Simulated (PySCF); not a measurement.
Gas-phase reaction: 3 I₂ + 2 BH₃ ⇌ 2 BI₃ + 3 H₂

Method: PySCF energies plus ideal-gas RRHO corrections (1 bar). † marks an energy on the PBE0/def2-TZVP geometry and frequencies. CCSD(T) freezes the core. All species are closed-shell singlets. I: scalar-relativistic def2 core potential, no spin-orbit coupling. CCSD(T) isn't extrapolated to the basis-set limit.

```json
[
 {"level": "CCSD(T)/def2-SVP†", "ΔH°(298 K), kJ": "…"},
 {"level": "PBE0/def2-QZVP†", "ΔH°(298 K), kJ": "…"},
 {"level": "PBE0/def2-SVP†", "ΔH°(298 K), kJ": "-386"},
 {"level": "LDA/def2-TZVP†", "ΔH°(298 K), kJ": "-431"},
 {"level": "ωB97X-V/def2-TZVP†", "ΔH°(298 K), kJ": "-335"}
]
```

Problem. Complete the blanks.

Solution. 
- CCSD(T)/def2-SVP†, ΔH°(298 K), kJ: -394
- PBE0/def2-QZVP†, ΔH°(298 K), kJ: -339
